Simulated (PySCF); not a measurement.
The multiplicity is imposed and other spin states were not computed.

Cartesian coordinates (Å):
```xyz
7

Cd    -0.0707     0.1225    -0.0785
F     -0.8698    -1.1353     1.1585
O      0.7124     1.3003    -1.4595
C      1.2258     2.5680    -1.1024
H      0.4729     3.2525    -0.6383
H      1.5752     3.0635    -2.0378
H      2.1055     2.5242    -0.4129
```
Charge 0, multiplicity 1.

Predict the dipole moment, HOMO–LUMO gap, HOMO, total energy, LUMO and charge on the central atom (Mulliken) from TPSSh-D3(BJ)/def2-TZVP // BP86-D3(BJ)/def2-SVP run with PySCF.


The dipole moment is 0.411 e·Å and the HOMO–LUMO gap is 4.43 eV. The HOMO is -6.76 eV. The total energy is -10415.78 eV and the LUMO is -2.33 eV. The charge on the central atom (Mulliken) is 0.93 e.
